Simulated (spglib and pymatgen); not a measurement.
```yaml
crystal:
  lattice:
    - [-2.55488, 2.55488, 5.69313]
    - [2.55488, -2.55488, 5.69313]
    - [2.55488, 2.55488, -5.69313]
  atoms:
    - { symbol: Eu, position: [0.75000, 0.25000, 0.50000] }
    - { symbol: Eu, position: [0.00000, 0.00000, 0.00000] }
    - { symbol: V, position: [0.25000, 0.75000, 0.50000] }
    - { symbol: V, position: [0.50000, 0.50000, 0.00000] }
    - { symbol: O, position: [0.44091, 0.33209, 0.61076] }
    - { symbol: O, position: [0.08209, 0.97133, 0.39118] }
    - { symbol: O, position: [0.72133, 0.83015, 0.38924] }
    - { symbol: O, position: [0.58015, 0.69091, 0.60882] }
    - { symbol: O, position: [0.30909, 0.91791, 0.88924] }
    - { symbol: O, position: [0.66791, 0.27867, 0.10882] }
    - { symbol: O, position: [0.02867, 0.41985, 0.11076] }
    - { symbol: O, position: [0.16985, 0.55909, 0.89118] }
```

Q: Give it as an XYZ file.

A: 
```xyz
12
Lattice="-2.5549 2.5549 5.6931 2.5549 -2.5549 5.6931 2.5549 2.5549 -5.6931" Properties=species:S:1:pos:R:3 pbc="T T T"
Eu     0.0000     2.5549     2.8466
Eu     0.0000     0.0000     0.0000
V      2.5549     0.0000     2.8466
V      0.0000     0.0000     5.6931
O      1.2824     1.8384     0.9237
O      3.2713    -1.2725     3.7702
O      1.2725     0.7164     6.6168
O      1.8384     1.2725     3.7702
O      3.8274     0.7164     1.9229
O     -0.7164     1.2725     4.7695
O      1.2824    -0.7164     1.9229
O      3.2713     1.2824    -0.9237
```

The structure is the DFT-relaxed one (GGA, GGA+U or r2SCAN) of Materials Project entry mp-1095395. Worked out with spglib and pymatgen to 0.01 Å.
